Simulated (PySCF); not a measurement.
Gas-phase reaction: GeCl2 + 4 Ge2H6 → 3 Ge3H8 + 2 Cl

Computed with PySCF and rigid-rotor harmonic-oscillator thermochemistry at 1 bar. † marks an energy on the PBE0/def2-TZVP geometry and frequencies; other levels use their own. Open shells (unrestricted): Cl (multiplicity 2, electronic degeneracy 6); the rest are closed-shell singlets. Spin-orbit splitting is ignored; it lowers the true energy and changes the entropy of Cl. B3LYP is the form with VWN-RPA correlation. Ge: all electrons, no relativistic terms. The harmonic model lacks anharmonicity and excited electronic states, which grow with temperature; levels with a mode under 35 cm⁻¹ are left out. Internal rotation in Ge2H6, Ge3H8 is treated as a harmonic vibration of one conformer, which makes the entropy rough.

ΔH° and ΔS° at 298 K: B3LYP/def2-TZVP† 463 kJ, 1 J/K; BLYP/def2-TZVP† 483 kJ, 1 J/K; M06-2X/def2-TZVP† 463 kJ, 1 J/K; PBE/def2-SVP 473 kJ, 3 J/K.

Problem. With the heat capacities included, give log10 K (1 bar) at 600, 1200, 1800, 2000, 2500 K from B3LYP/def2-TZVP†, BLYP/def2-TZVP†, M06-2X/def2-TZVP†, PBE/def2-SVP.

Solution. 
```json
[
 {"T (K)": "600", "B3LYP/def2-TZVP†": "-40.0", "BLYP/def2-TZVP†": "-41.7", "M06-2X/def2-TZVP†": "-39.9", "PBE/def2-SVP": "-40.7"},
 {"T (K)": "1200", "B3LYP/def2-TZVP†": "-19.2", "BLYP/def2-TZVP†": "-20.1", "M06-2X/def2-TZVP†": "-19.2", "PBE/def2-SVP": "-19.5"},
 {"T (K)": "1800", "B3LYP/def2-TZVP†": "-12.0", "BLYP/def2-TZVP†": "-12.6", "M06-2X/def2-TZVP†": "-12.0", "PBE/def2-SVP": "-12.2"},
 {"T (K)": "2000", "B3LYP/def2-TZVP†": "-10.6", "BLYP/def2-TZVP†": "-11.1", "M06-2X/def2-TZVP†": "-10.6", "PBE/def2-SVP": "-10.7"},
 {"T (K)": "2500", "B3LYP/def2-TZVP†": "-7.9", "BLYP/def2-TZVP†": "-8.3", "M06-2X/def2-TZVP†": "-7.9", "PBE/def2-SVP": "-8.0"}
]
```
